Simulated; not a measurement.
Dissociation curve of HF, singlet.

Methods: RKS-PBE = restricted PBE/def2-SVP; RKS-PBE0 = restricted PBE0/def2-SVP; NEVPT2 = SC NEVPT2 on CASSCF(8,5)/def2-SVP, frozen core; RKS-B3LYP = restricted B3LYP/def2-SVP; UCCSD(T) = CCSD(T) on UHF/def2-SVP, frozen core; UKS-B3LYP = unrestricted B3LYP/def2-SVP; UKS-PBE0 = unrestricted PBE0/def2-SVP; UKS-PBE = unnamed code with unrestricted PBE/def2-SVP; MRCISD+Q = FIC MRCISD+Q on CASSCF(8,5)/def2-SVP, frozen core; NEVPT4(SD) = FIC NEVPT4(SD) on CASSCF(8,5)/def2-SVP, frozen core; FCI = unnamed code with full CI/def2-SVP, frozen core.

Cost and accuracy over the 22 points of the scan, with FCI as yardstick. Costs are rough ratios of core time on shared cores, each with its mean field (Kohn-Sham runs search longer for lower solutions than correlated ones do); the miss is the largest error against full CI of the curve after the mean shift, in kJ/mol.

### Question
Which is the cheapest of these levels that stays within 15 kJ/mol of FCI?

### Answer
NEVPT2.

| level | relative cost | largest error |
|---|---|---|
| RKS-PBE | 1 | 148.5 |
| RKS-PBE0 | 1 | 230.9 |
| NEVPT2 | 1 | 11.7 |
| RKS-B3LYP | 1 | 205.5 |
| UCCSD(T) | 3 | 13.4 |
| UKS-B3LYP | 3 | 13.9 |
| UKS-PBE0 | 3 | 16.0 |
| UKS-PBE | 4 | 23.9 |
| MRCISD+Q | 4 | 2.8 |
| NEVPT4(SD) | 5 | 2.5 |

Costs within a factor of two of each other count as equal.

The restricted form behind RKS-PBE, RKS-PBE0, RKS-B3LYP keeps the bonding electrons paired and can't separate into open-shell fragments. The unrestricted determinant behind UCCSD(T) is spin-contaminated at 1.40 to 3.63 Å (<S²> up to 1.0, against 0.00 for a pure singlet). The unrestricted determinant behind UKS-B3LYP, UKS-PBE0 is spin-contaminated at 1.65 to 3.63 Å (<S²> up to 1.0, against 0.00 for a pure singlet). The unrestricted determinant behind UKS-PBE is spin-contaminated at 1.85 to 3.63 Å (<S²> up to 0.9, against 0.00 for a pure singlet).
